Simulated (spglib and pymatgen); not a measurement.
Space group Cmcm (No. 63); a = 3.7931 Å, b = 10.6867 Å, c = 4.5177 Å, α = 90.00°, β = 90.00°, γ = 90.00°

```
atom  site  symmetry       x       y       z
----  ----  --------  ------  ------  ------
Gd      4c       m2m  0.0000  0.1380  0.2500
Pd      4c       m2m  0.0000  0.4144  0.2500
```

In the conventional cell, repeated periodically, the Pd atom at (0.0000, 0.4144, 0.2500) of the first cell is removed; no atom relaxes.

Q: Which space group has the crystal after this change?

A: Orthorhombic, point group mm2 (order 4, from 8), Pearson symbol oP7. Geometry alone; nothing is said of energy. Sites in one of the equivalent settings:

Space group Pmm2 (No. 25); a = 3.7931 Å, b = 4.5177 Å, c = 10.6867 Å, α = β = γ = 90.00°

```
atom  site  symmetry       x       y       z
----  ----  --------  ------  ------  ------
Gd      1d       mm2  0.5000  0.5000  0.3620
Gd      1a       mm2  0.0000  0.0000  0.1380
Pd      1d       mm2  0.5000  0.5000  0.0856
Pd      1a       mm2  0.0000  0.0000  0.4144
Gd      1b       mm2  0.0000  0.5000  0.8620
Gd      1c       mm2  0.5000  0.0000  0.6380
Pd      1c       mm2  0.5000  0.0000  0.9144
```

Coordinates from mp-11427 of the Materials Project (computed, not measured). (spglib and pymatgen; tolerance 0.01 Å.)
